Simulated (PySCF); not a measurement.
Gas-phase reaction: H2BNH2 = BH + H2 + NH

Energies from PySCF (xtb for GFN2), thermal terms from the rigid-rotor harmonic-oscillator model, ideal gas at 1 bar. † marks an energy on the PBE0/def2-TZVP geometry and frequencies; other levels use their own. MP2 freezes the core. 6-31G* has spherical d functions here. Open shells (unrestricted): NH (multiplicity 3); the rest are closed-shell singlets. GFN2 has no spin-polarisation term. B3LYP is the form with VWN-RPA correlation. H2BNH2: computed as isolated molecules; such fragments, hydroxides, amides, oligomers or adducts are transient or little studied in the gas. MP2 isn't extrapolated to the basis-set limit; its ΔH°(298 K) is 913.7 kJ in def2-SVP and 917.4 kJ in def2-TZVPP. The harmonic model lacks anharmonicity and excited electronic states, which grow with temperature; levels with a mode under 35 cm⁻¹ are left out.

ΔH° and ΔS° at 298 K: B3LYP/6-31G* 887 kJ, 255 J/K; GFN2-xTB 1174 kJ, 254 J/K; M06-2X/def2-TZVP† 901 kJ, 255 J/K; MP2/def2-SVP† 914 kJ, 255 J/K; ωB97M-V/def2-TZVP† 898 kJ, 255 J/K.

Problem. With the heat capacities included, give log10 K (1 bar) at 500, 800, 1400, 2000, 2500 K from B3LYP/6-31G*, GFN2-xTB, M06-2X/def2-TZVP†, MP2/def2-SVP†, ωB97M-V/def2-TZVP†.

Solution. 
| T (K) | B3LYP/6-31G* | GFN2-xTB | M06-2X/def2-TZVP† | MP2/def2-SVP† | ωB97M-V/def2-TZVP† |
|---|---|---|---|---|---|
| 500 | -79.2 | -109.2 | -80.6 | -81.9 | -80.3 |
| 800 | -44.1 | -62.9 | -45.0 | -45.8 | -44.8 |
| 1400 | -19.0 | -29.9 | -19.5 | -20.0 | -19.4 |
| 2000 | -9.0 | -16.7 | -9.4 | -9.7 | -9.3 |
| 2500 | -4.4 | -10.6 | -4.7 | -5.0 | -4.7 |
